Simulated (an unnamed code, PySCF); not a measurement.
The pair A = CH3Cl (SMILES CCl) (first 5 atoms), B = AsH3 (SMILES [AsH3]); geometry from B3LYP-D3(BJ)/def2-TZVP.
(charge 0, multiplicity 1):
```xyz
9

C      0.22278    -0.56191    -0.47450
Cl     1.74971    -0.02133     0.29826
H     -0.60798    -0.14350     0.08533
H      0.21504    -0.20441    -1.49965
H      0.19243    -1.64683    -0.44671
As     0.00382    -0.08058     3.56823
H     -0.30820    -1.30198     2.71107
H     -0.62333     0.86695     2.55208
H     -1.31297    -0.21656     4.33240
```

Frozen-core correlation. Filled d and f shells under p-block atoms count as core. Rows in 6-31G* carry no dispersion term and start afresh at each structure (6-31G* with six Cartesian d functions); the Pople sets are all-electron and without relativity. MP2/6-31G* freezes PySCF's default core, which leaves 3d correlated.

Programs: the unnamed code with Gaussian orbitals; PySCF for 6-31G* rows.

Total energies (hartree), monomers frozen at their geometry in the pair:

| structure | PBE/def2-TZVPPD | MP2/6-31G* | CCSD(T)/def2-SVPD |
|---|---|---|---|
| AB | -2737.2110138 | -2735.2488512 | -2735.1068545 |
| A in the pair's basis | -499.8923505 | -499.3552263 | -499.2883659 |
| B in the pair's basis | -2237.3180762 | -2235.8939910 | -2235.8169239 |
| A | -499.8923018 | -499.3544334 | -499.2869464 |
| B | -2237.3179436 | -2235.8934192 | -2235.8160360 |

Problem. Work out the interaction energy without and with the counterpoise correction, and the superposition error, for each level.

Solution. 
E(AB) − E(A) − E(B), times 627.509 kcal/mol, with the monomers in their own basis and then in the pair's basis:
- PBE/def2-TZVPPD: -0.48 uncorrected, -0.37 corrected; the monomers gain 0.11 kcal/mol from borrowed functions
- MP2/6-31G*: -0.63 uncorrected, 0.23 corrected; the monomers gain 0.86 kcal/mol from borrowed functions
- CCSD(T)/def2-SVPD: -2.43 uncorrected, -0.98 corrected; the monomers gain 1.45 kcal/mol from borrowed functions
